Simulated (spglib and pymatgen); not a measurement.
```yaml
crystal:
  lattice:
    - [3.87940, 0.00000, 0.00000]
    - [0.00000, 4.01671, 0.00000]
    - [0.00000, 0.00000, 10.30005]
  atoms:
    - { symbol: Er, position: [0.50000, 0.50000, 0.36180] }
    - { symbol: Er, position: [0.00000, 0.50000, 0.85640] }
    - { symbol: Er, position: [0.00000, 0.00000, 0.14220] }
    - { symbol: Er, position: [0.50000, 0.00000, 0.64090] }
    - { symbol: Si, position: [0.50000, 0.50000, 0.06740] }
    - { symbol: Ni, position: [0.00000, 0.50000, 0.57040] }
    - { symbol: Ni, position: [0.00000, 0.00000, 0.43000] }
    - { symbol: Ni, position: [0.50000, 0.00000, 0.93100] }
```

Give the reciprocal lattice vectors (with 2π) and the volume of the Brillouin zone.

rows in 1/Å:
```
1.6196  0.0000  0.0000
0.0000  1.5643  0.0000
0.0000  0.0000  0.6100
```

Zone volume 1.545 Å⁻³.

How many irreducible k-points remain of a Γ-centred 11×11×5 mesh, with time reversal?

108 of 605.

Coordinates from mp-1225662 of the Materials Project (computed, not measured). Analysis: spglib and pymatgen, 0.01 Å.
